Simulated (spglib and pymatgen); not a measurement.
**TlFe(SeO4)2 in P321**

Space group P321 (No. 150); a = 5.1994 Å, b = 5.1994 Å, c = 9.0941 Å, α = 90.00°, β = 90.00°, γ = 120.00°

```tsv
atom	site	symmetry	x	y	z
Tl	1b	32.	0.0000	0.0000	0.5000
Fe	1a	32.	0.0000	0.0000	0.0000
Se	2d	3..	0.3333	0.6667	0.2024
O	6g	1	0.0730	0.3309	0.1426
O	2d	3..	0.3333	0.6667	0.3837
```

Problem. Do the factor-group analysis of the Γ-point phonons.

Solution. Point group 32, 12 atoms in the primitive cell, 36 modes. Γ = 5A1 + 7A2 + 12E. Acoustic: A2 + E. IR active: 6A2 + 11E. Raman active: 5A1 + 11E. Silent: none. (Labels as in phonopy's character tables, standard setting.)

Structure: Materials Project mp-1208026, relaxed with DFT. (spglib and pymatgen; tolerance 0.01 Å.)
